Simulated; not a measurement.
# LiCa2CuN2 (P4_2/mnm): the host for defect calculations

Aim: the runs on the perfect crystal LiCa2CuN2 (P4_2/mnm) that a defect calculation needs first.

Main program and level: unnamed code; plane-wave PAW DFT, PBEsol; relaxation of the host's cell and atoms; PAW set soft_1, in the first sound run; inputs show where later runs differ.

### Step 1. Set-up

Symmetry: P4_2/mnm, No. 136, tetragonal system. Conventional cell: a = 5.304 Å, b = 5.304 Å, c = 6.629 Å, α = 90.00°, β = 90.00°, γ = 90.00°. Nearest to Li lie 2 N at 1.89 Å. Nearest to Ca lie 4 N at 2.50 Å. Nearest to Cu lie 2 N at 1.86 Å. Nearest to N lie 1 Cu at 1.86 Å and 1 Li at 1.89 Å and 4 Ca at 2.50 Å. Farther neighbours and most contacts between anions are not listed.

Structure file:

```xyz
12
Lattice="5.3035 0.0000 0.0000 0.0000 5.3035 0.0000 0.0000 0.0000 6.6292" Properties=species:S:1:pos:R:3 pbc="T T T"
Li    2.6518    2.6518    3.3146
Li    0.0000    0.0000    0.0000
Ca    0.0000    2.6518    1.6573
Ca    2.6518    0.0000    4.9719
Ca    0.0000    2.6518    4.9719
Ca    2.6518    0.0000    1.6573
Cu    2.6518    2.6518    0.0000
Cu    0.0000    0.0000    3.3146
N     1.3161    3.9874    3.3146
N     3.9874    1.3161    3.3146
N     1.3356    1.3356    0.0000
N     3.9679    3.9679    0.0000
```

### Step 2. Host cell relaxation

Lattice and positions are set free, within the symmetry that the program keeps.

cell/input.yaml

```yaml
crystal:
  lattice:
    - [5.303525, 0.0, 0.0]
    - [0.0, 5.303525, 0.0]
    - [0.0, 0.0, 6.629185]
  atoms:
    - { symbol: Li, position: [0.5, 0.5, 0.5] }
    - { symbol: Li, position: [0.0, 0.0, 0.0] }
    - { symbol: Ca, position: [0.0, 0.5, 0.25] }
    - { symbol: Ca, position: [0.5, 0.0, 0.75] }
    - { symbol: Ca, position: [0.0, 0.5, 0.75] }
    - { symbol: Ca, position: [0.5, 0.0, 0.25] }
    - { symbol: Cu, position: [0.5, 0.5, 0.0] }
    - { symbol: Cu, position: [0.0, 0.0, 0.5] }
    - { symbol: "N", position: [0.248164, 0.751836, 0.5] }
    - { symbol: "N", position: [0.751836, 0.248164, 0.5] }
    - { symbol: "N", position: [0.251836, 0.251836, 0.0] }
    - { symbol: "N", position: [0.748164, 0.748164, 0.0] }
basis:
  ecutwfc: 420
  xc_grid: 2
hamiltonian:
  xc: pbesol
  pseudopotentials: { kind: paw, paw: { folder: soft_1 }, xc_functional: pbe }
kpoints:
  mp_grid: { grid: [5, 5, 4] }
scf:
  occupations: { method: fixed }
  max_iter: 100
relax:
  f_tol: 0.005
  max_steps: 60
  cell: {}
output:
  forces: true
  stress: true
checkpoint:
  write: "../cell.run"
  compress: false
  write_wavefunctions: false
  write_every: 100000
```

On the command line:

```
$ dft run input.yaml --threads 4 --pin off --max-ram 15073MiB --backend cpu --events-out ev --progress --plain --runs-dir out
```

Numbers of over 12 decimals in the logs are rounded to 6 here.

What it wrote:

```text
[... repeated set-up lines and file paths are left out, and long positions are rounded to six places ...]
Engine: dft, aarch64-unknown-linux-gnu
Pseudopotentials: kind: paw
Pseudopotential: Li, paw, valence charge 3, recommended cutoff 420 eV (normal), soft_1/Li.paw
Pseudopotential: Ca, paw, valence charge 10, recommended cutoff 420 eV (normal), soft_1/Ca.paw
Pseudopotential: Cu, paw, valence charge 19, recommended cutoff 420 eV (normal), soft_1/Cu.paw
Pseudopotential: N, paw, valence charge 5, recommended cutoff 420 eV (normal), soft_1/N.paw
Functional definition: PBEsol
  exchange = pbesol_x
  correlation = pbesol_c
Crystal: 12 atoms, lattice volume = 186.462 Å³
Basis set: ecut = 420 eV, 3647 PW (Γ), exchange–correlation on 72×72×90 points (8 copies of the dense FFT grid, shifted against one another)
Bands: 64, of which v1, the nominal top of the filled ones, is band 52 counted from 1 (51 counted from 0)
Symmetry: 16 space group operations
Space group: P42/mnm (ITA 136), of the structure as read, at distance tolerance 5.7e-5 Å
k-points: 18 of 100
Non-local potential: Li, projectors of the file, l = 0: 3, l = 1: 2, l = 2: 1
Non-local potential: Ca, projectors of the file, l = 0: 3, l = 1: 2, l = 2: 2
Non-local potential: Cu, projectors of the file, l = 0: 3, l = 1: 2, l = 2: 3, l = 3: 1
Non-local potential: N, projectors of the file, l = 0: 2, l = 1: 2, l = 2: 1
PAW form: soft (Blöchl's): semilocal exchange-correlation on the pseudo side does not see the compensation charge
PAW frozen core: Ca, regenerated for the run's functional, and the local potential with it (the file was generated under x = pbe(κ = 0.804, μ = 0.219515), c = pbe(β = 0.066725))
PAW frozen core: Cu, regenerated for the run's functional, and the local potential with it (the file was generated under x = pbe(κ = 0.804, μ = 0.219515), c = pbe(β = 0.066725))
PAW frozen core: N, regenerated for the run's functional, and the local potential with it (the file was generated under x = pbe(κ = 0.804, μ = 0.219515), c = pbe(β = 0.066725))
PAW one-centre angular grid: Li, 110 points (default); XC on 64 Gauss nodes
PAW one-centre angular grid: Ca, 110 points (default); XC on 64 Gauss nodes
PAW one-centre angular grid: Cu, 590 points (default); XC on 64 Gauss nodes
PAW one-centre angular grid: N, 110 points (default); XC on 64 Gauss nodes
Initial density: superposition of atomic densities (chi_scale 0.1, normalization cell, long waves kept (reshape's long-wave potential 0.00 eV rms))
Initial wavefunctions: pseudopotential atomic-orbital guess
Functional: x = pbesol(κ = 0.804, μ = 0.123457), c = pbesol(β = 0.046)
SCF iter   1: F=—  HF=-22302.767782 eV  |F-HF|=—  |Δ(HF+E_count)|=         —  Δρ=6.35e-1  dr2=6.68e2  ethr=3.10e-3  ⟨swp⟩=5.3  Hψ=3931  notcnv=0  defer=143
preconditioner: auto → Resta (q_TF=auto, 2.475 Å⁻¹)  ε∞=11.1  [insulator: Δε(μ)=0.008 eV  Ē_g=6.185 eV  n_scr=40 (ndim 8)  ℏωp=19.6 eV  f_vac=0.000  ε∞_Penn≈11.1]
SCF iter   2: F=—  HF=-22417.762331 eV  |F-HF|=—  |Δ(HF+E_count)|=    1.15e2  Δρ=4.98e-1  dr2=2.52e2  ethr=3.10e-3  ⟨swp⟩=4.6  Hψ=5316  notcnv=0  defer=152
SCF iter   3: F=—  HF=-22299.969865 eV  |F-HF|=—  |Δ(HF+E_count)|=    1.18e2  Δρ=2.64e-1  dr2=7.81e1  ethr=3.10e-3  ⟨swp⟩=4.2  Hψ=5182  notcnv=0  defer=110
SCF iter   4: F=—  HF=-22283.549091 eV  |F-HF|=—  |Δ(HF+E_count)|=    1.64e1  Δρ=1.16e-1  dr2=1.83e1  ethr=3.10e-3  ⟨swp⟩=3.6  Hψ=2817  notcnv=0  defer=120
automatic band count: iteration 4 solves 62 bands in place of 64: the levels show a gap, and the empty bands left out lie too high to hold charge; the band table lists the bands solved (type scf.n_extra_bands for more)
SCF iter   5: F=—  HF=-22282.679422 eV  |F-HF|=—  |Δ(HF+E_count)|=   8.70e-1  Δρ=8.61e-2  dr2=1.01e1  ethr=3.10e-3  ⟨swp⟩=2.0  Hψ=1333  notcnv=0  defer=126
SCF iter   6: F=—  HF=-22280.876893 eV  |F-HF|=—  |Δ(HF+E_count)|=    1.80e0  Δρ=2.15e-2  dr2=8.01e-1  ethr=3.10e-3  ⟨swp⟩=2.2  Hψ=1556  notcnv=0  defer=130
SCF iter   7: F=—  HF=-22280.951329 eV  |F-HF|=—  |Δ(HF+E_count)|=   7.44e-2  Δρ=3.78e-2  dr2=1.64e0  ethr=7.70e-4  ⟨swp⟩=2.4  Hψ=2260  notcnv=0  defer=141
SCF iter   8: F=—  HF=-22280.770705 eV  |F-HF|=—  |Δ(HF+E_count)|=   1.81e-1  Δρ=7.57e-3  dr2=7.70e-2  ethr=7.70e-4  ⟨swp⟩=2.0  Hψ=1608  notcnv=0  defer=136
SCF iter   9: F=—  HF=-22280.763129 eV  |F-HF|=—  |Δ(HF+E_count)|=   7.58e-3  Δρ=8.02e-3  dr2=8.12e-2  ethr=7.40e-5  ⟨swp⟩=2.0  Hψ=1332  notcnv=0  defer=144
SCF iter  10: F=—  HF=-22280.751063 eV  |F-HF|=—  |Δ(HF+E_count)|=   1.21e-2  Δρ=2.17e-3  dr2=5.83e-3  ethr=7.40e-5  ⟨swp⟩=2.0  Hψ=1459  notcnv=0  defer=134
SCF iter  11: F=—  HF=-22280.750175 eV  |F-HF|=—  |Δ(HF+E_count)|=   8.88e-4  Δρ=2.23e-4  dr2=8.91e-5  ethr=5.61e-6  ⟨swp⟩=2.0  Hψ=1478  notcnv=0  defer=144
SCF iter  12: F=—  HF=-22280.750068 eV  |F-HF|=—  |Δ(HF+E_count)|=   1.07e-4  Δρ=1.78e-5  dr2=1.18e-6  ethr=8.57e-8  ⟨swp⟩=2.0  Hψ=1480  notcnv=0  defer=66
SCF iter  13: F=—  HF=-22280.750068 eV  |F-HF|=—  |Δ(HF+E_count)|=   2.41e-7  Δρ=2.00e-5  dr2=6.46e-7  ethr=1.14e-9  ⟨swp⟩=2.0  Hψ=1526  notcnv=0  defer=67
SCF iter  14: F=-22280.750068 eV  HF=-22280.750068 eV  |F-HF|=5.00e-8  |Δ(HF+E_count)|=   8.89e-8  Δρ=6.42e-6  dr2=5.78e-8  ethr=9.62e-11  ⟨swp⟩=3.0  Hψ=3863  notcnv=0
SCF 1 converged in 14 iterations: F = -22280.750068 eV  dr2 = 5.78e-8
  greatest PAW one-centre occupation: 1.000 electrons in one spin orbital (limit 2), on the Li atom at site 1 (counted from 0), in its partial waves of l = 0
relax step   1: F+E_penalty+E_count = -22280.75006774 eV  Δ(F+E_penalty+E_count) = +0.000e0 eV  max|allowed force component| = 2.162e-1 eV/Å  Δτ_max = 0.0000 Å  P = -3.334 GPa  Ω = 186.462 Å³  (14 SCF iters, dr2 threshold 1.00e-7 eV, accepted)
[... the SCF cycles and remarks between the steps are left out from here to the last step ...]
relax step   2: F+E_penalty+E_count = -22280.80953009 eV  Δ(F+E_penalty+E_count) = -5.946e-2 eV  max|allowed force component| = 1.292e-1 eV/Å  Δτ_max = 0.0007 Å  P = +0.488 GPa  Ω = 177.261 Å³  energy of the carried Pulay correction = +7.881e-3 eV  (8 SCF iters, dr2 threshold 1.20e-6 eV, accepted)
relax step   3: F+E_penalty+E_count = -22280.83614968 eV  Δ(F+E_penalty+E_count) = -2.662e-2 eV  max|allowed force component| = 3.409e-2 eV/Å  Δτ_max = 0.0029 Å  P = -0.023 GPa  Ω = 179.216 Å³  energy of the carried Pulay correction = +6.173e-3 eV  (7 SCF iters, dr2 threshold 1.20e-6 eV, accepted)
relax step   4: F+E_penalty+E_count = -22280.83642917 eV  Δ(F+E_penalty+E_count) = -2.795e-4 eV  max|allowed force component| = 1.267e-2 eV/Å  Δτ_max = 0.0017 Å  P = -0.005 GPa  Ω = 179.212 Å³  energy of the carried Pulay correction = +6.177e-3 eV  (6 SCF iters, dr2 threshold 7.26e-8 eV, accepted)
relax step   5: F+E_penalty+E_count = -22280.83644409 eV  Δ(F+E_penalty+E_count) = -1.491e-5 eV  max|allowed force component| = 3.119e-5 eV/Å  Δτ_max = 0.0010 Å  P = -0.001 GPa  Ω = 179.235 Å³  energy of the carried Pulay correction = +6.157e-3 eV  (6 SCF iters, dr2 threshold 1.00e-8 eV, accepted)
relax step   6: F+E_penalty+E_count = -22280.83155875 eV  Δ(F+E_penalty+E_count) = +4.885e-3 eV  max|allowed force component| = 2.860e-4 eV/Å  Δτ_max = 0.0000 Å  P = -0.051 GPa  Ω = 179.235 Å³  stress off target by 5.33e-2 GPa  SCF on the basis re-selected at this cell (its energy is not comparable with the rows above)  (7 SCF iters)
relax step   7: F+E_penalty+E_count = -22280.83166573 eV  Δ(F+E_penalty+E_count) = -1.070e-4 eV  max|allowed force component| = 1.823e-4 eV/Å  Δτ_max = 0.0001 Å  P = -0.004 GPa  Ω = 179.129 Å³  energy of the carried Pulay correction = +8.893e-5 eV  (6 SCF iters, dr2 threshold 7.11e-9 eV, accepted)
iter 1 solved again at ethr=2.00e-7 eV; its pass at ethr=3.10e-3 eV (dr2=2.08e-4 eV) is discarded
SCF iter   1: F=—  HF=-22280.831598 eV  |F-HF|=—  |Δ(HF+E_count)|=         —  Δρ=2.35e-6  dr2=3.86e-9  ethr=2.00e-7  ⟨swp⟩=3.1  Hψ=6353  notcnv=0  defer=178
eigensolver tolerance schedule: the retry pair's looser diagonalisation over-reported the residual by 53874.96 of it (diagonalisation noise at an unbounded share of the residual, at the tolerance the schedule requests for it); [...]
SCF iter   2: F=—  HF=-22280.831582 eV  |F-HF|=—  |Δ(HF+E_count)|=   1.64e-5  Δρ=1.77e-6  dr2=3.53e-9  ethr=3.71e-12  ⟨swp⟩=3.1  Hψ=2782  notcnv=0  defer=148
SCF iter   3: F=—  HF=-22280.831582 eV  |F-HF|=—  |Δ(HF+E_count)|=   2.54e-9  Δρ=3.09e-6  dr2=1.10e-8  ethr=3.40e-12  ⟨swp⟩=2.0  Hψ=1994  notcnv=0  defer=148  recentre
SCF iter   4: F=—  HF=-22280.831582 eV  |F-HF|=—  |Δ(HF+E_count)|=   1.87e-9  Δρ=5.91e-7  dr2=4.41e-10  ethr=3.40e-12  ⟨swp⟩=2.0  Hψ=1994  notcnv=0  defer=148
SCF iter   5: F=-22280.831582 eV  HF=-22280.831582 eV  |F-HF|=7.28e-12  |Δ(HF+E_count)|=  6.55e-11  Δρ=1.96e-7  dr2=6.94e-11  ethr=1.00e-12  ⟨swp⟩=2.5  Hψ=3613  notcnv=0
SCF 8 converged in 5 iterations: F = -22280.831582 eV  dr2 = 6.94e-11
relax step   8: F+E_penalty+E_count = -22280.83158167 eV  Δ(F+E_penalty+E_count) = +8.406e-5 eV  max|allowed force component| = 1.850e-4 eV/Å  Δτ_max = 0.0000 Å  P = -0.004 GPa  Ω = 179.129 Å³  stress off target by 4.57e-3 GPa  SCF on the basis re-selected at this cell (its energy is not comparable with the rows above)  (5 SCF iters)
basis re-selected at this cell: Δ(F+E_penalty+E_count) = +8.406e-5 eV, ΔP = -0.000 GPa vs the last step (what re-selecting the basis moved, of the pressure what is left beyond the Pulay correction that the steps carried, after the strain that the cell walked [...]
SCF converged after 5 iterations
Free energy (F): -22280.831582 eV
Harris-Foulkes:  -22280.831582 eV  (|F-HF|=7.28e-12)
Internal energy: -22280.831582 eV  (E = F + TS)
E sigma→0 (E₀):  -22280.831582 eV
Fermi energy:    7.886634 eV
--- Per-component energies (eV) ---
  E_band       = -1631.071548
  E_kinetic    = 2090.198220
  E_local      = -16316.841902  (includes V_loc(G=0)·N_el)
  E_nonlocal   = 2244.091026
  E_hartree    = 6681.693067
  E_xc         = -900.158099
  E_vxc        = -1137.134733  (∫ρ·V_xc dr)
  E_paw        = -7464.589051  (= ΣΔE_a)
  E_vpaw       = -1874.774950  (= ΣTr[D̂ρ^β])
  E_aug_tail   = 0.005560  (compensation charges beyond the density's cutoff)
  E_ewald      = -8616.230381
  E_core_change = 0.999978  (= ΣΔE_core)
  E_smearing   = -0.000000  (= −TS)
  E_closure    = -0.000000  (closes the sum)
  Σ components = -22280.831582   (vs F -22280.831582, Δ=0.00e0)
--- Forces (eV/Å), atoms counted from 1 ---
  atom   1  Li     0.00000000     0.00000000     0.00000000
  atom   2  Li     0.00000000    -0.00000000     0.00000000
  atom   3  Ca     0.00000000     0.00000000     0.00000000
  atom   4  Ca     0.00000000     0.00000000     0.00000000
  atom   5  Ca     0.00000000     0.00000000     0.00000000
  atom   6  Ca     0.00000000     0.00000000    -0.00000000
  atom   7  Cu     0.00000000     0.00000000     0.00000000
  atom   8  Cu    -0.00000000     0.00000000     0.00000000
  atom   9  N     -0.00018496     0.00018496     0.00000000
  atom  10  N      0.00018496    -0.00018496     0.00000000
  atom  11  N      0.00018496     0.00018496     0.00000000
  atom  12  N     -0.00018496    -0.00018496     0.00000000
  max |Σ_I F_I| component: 1.73e-18 eV/Å
--- Stress (GPa, compression-positive) ---
       -0.004571       0.000000       0.000000
        0.000000      -0.004571       0.000000
        0.000000       0.000000      -0.002741
  P = ⅓ Tr σ = -0.0040 GPa (-0.040 kbar)
--- Relaxed structure (6 steps of the walk, 6 accepted, 2 SCFs on fresh bases) ---
  F+E_penalty+E_count = -22280.83158167 eV   max|allowed force component| = 1.850e-4 eV/Å   (the final SCF, on the basis selected at the relaxed cell)
  cell:  # Å, volume = 179.1286 Å³
    - [5.236674, 0, 0.0]
    - [0, 5.236674, 0.0]
    - [0.0, 0.0, 6.532116]
  atoms:
    - { symbol: Li, position: [0.5, 0.5, 0.5] }
    - { symbol: Li, position: [0, 0, 0.0] }
    - { symbol: Ca, position: [0, 0.5, 0.25] }
    - { symbol: Ca, position: [0.5, 0, 0.75] }
    - { symbol: Ca, position: [0, 0.5, 0.75] }
    - { symbol: Ca, position: [0.5, 0, 0.25] }
    - { symbol: Cu, position: [0.5, 0.5, 0.0] }
    - { symbol: Cu, position: [0, 0, 0.5] }
    - { symbol: N, position: [0.247526, 0.752474, 0.5] }
    - { symbol: N, position: [0.752474, 0.247526, 0.5] }
    - { symbol: N, position: [0.252474, 0.252474, 0.0] }
    - { symbol: N, position: [0.747526, 0.747526, 0.0] }
```

Wall time 28 s (4 threads of Arm Neoverse V1, shared host); peak memory 0.68 GiB; 1.8 min of CPU time.

The steps of the relaxation:

| step | energy less that of the first step (eV) | largest force component (eV/Å) | pressure (GPa) | volume (Å³) |
| --- | --- | --- | --- | --- |
| 1 | 0.0000 | 0.2162 | -3.33 | 186.46 |
| 2 | -0.0595 | 0.1292 | 0.49 | 177.26 |
| 3 | -0.0861 | 0.0341 | -0.02 | 179.22 |
| 4 | -0.0864 | 0.0127 | 0.00 | 179.21 |
| 5 | -0.0864 | 0.0000 | 0.00 | 179.23 |
| 6 | -0.0815 | 0.0003 | -0.05 | 179.23 |
| 7 | -0.0816 | 0.0002 | 0.00 | 179.13 |
| 8* | -0.0815 | 0.0002 | 0.00 | 179.13 |

Relaxation steps marked * repeat the geometry before them on a plane-wave basis chosen anew for their cell, so energy and pressure can jump there. The log counts 2 steps on a newly chosen plane-wave basis, not all of them marked here; energy and pressure can jump at such steps.

Forces are held to the 16 operations that the run works with; a distortion that breaks them can't arise in this run.

| conventional cell, symmetrised | before | after | change |
| --- | --- | --- | --- |
| a (Å) | 5.304 | 5.237 | -1.3 % |
| b (Å) | 5.304 | 5.237 | -1.3 % |
| c (Å) | 6.629 | 6.532 | -1.5 % |
| volume (Å³/atom) | 15.54 | 14.93 | -3.9 % |

Final coordinates:

```xyz
12
Lattice="5.2367 0.0000 0.0000 0.0000 5.2367 0.0000 0.0000 0.0000 6.5321" Properties=species:S:1:pos:R:3 pbc="T T T"
Li    2.6183    2.6183    3.2661
Li    0.0000    0.0000    0.0000
Ca    0.0000    2.6183    1.6330
Ca    2.6183    0.0000    4.8991
Ca    0.0000    2.6183    4.8991
Ca    2.6183    0.0000    1.6330
Cu    2.6183    2.6183    0.0000
Cu    0.0000    0.0000    3.2661
N     1.2962    3.9405    3.2661
N     3.9405    1.2962    3.2661
N     1.3221    1.3221    0.0000
N     3.9145    3.9145    0.0000
```

Numbers from this step:

| Item | Value |
| --- | --- |
| pressure | -0.003961 GPa |

The relaxation ends with a largest force component of 1.8e-4 eV/Å and a pressure of 0.00 GPa.

[end of part 1 of 3]

[Logs are printed without paths, hosts, clocks, repeated set-up lines and the standing remarks that a program may print on its own settings, such as how far it seeks lower states.]

[Hosts, paths, dates, database ids (printed as entryN), source tags and the programs' standing remarks are cut or masked in the printed files.]

[Runs of the host that timed out are not shown.]

[For some hosts the program warned that the k-mesh of the response run may be too coarse for force constants and the static dielectric constant; such warnings are not always shown.]

[The program warned that the k-mesh of a response run behind this text may be too coarse: force constants, and the static dielectric constant and all else formed from them, are not shown converged.]
